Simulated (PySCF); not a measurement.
Computed IR spectrum (relative IR intensity) of a molecule C₄H₉O, multiplicity 2. The structure is a stationary point at r2SCAN-D4/def2-SVP. Other conformers were not sampled. Level of theory: r2SCAN-D4/def2-SVP run with PySCF. Frequencies are harmonic and unscaled.

Lines under 2 % of the strongest are left out, and lines within 2 cm⁻¹ are merged.

ν (cm⁻¹): 106 (vw), 250 (w), 319 (s), 363 (m), 479 (w), 516 (m), 815 (w), 956 (vw), 1038 (w), 1090 (vs), 1110 (w), 1117 (w), 1175 (vw), 1214 (vw), 1299 (w), 1388 (w), 1411 (m), 1432 (m), 2941 (m), 2965 (s), 3003 (m), 3035 (m), 3068 (w), 3088 (s), 3135 (w), 3253 (w), 3818 (m) (against the strongest line: vs over 80 %, s over 45 %, m over 15 %, w over 4 %, vw less)

Question: Which molecule gave these data?
(A) CCCC[O]
(B) [CH2]CCCO
(C) [CH2]C(C)(C)O
(D) CC[CH]CO

Answer: B, [CH2]CCCO
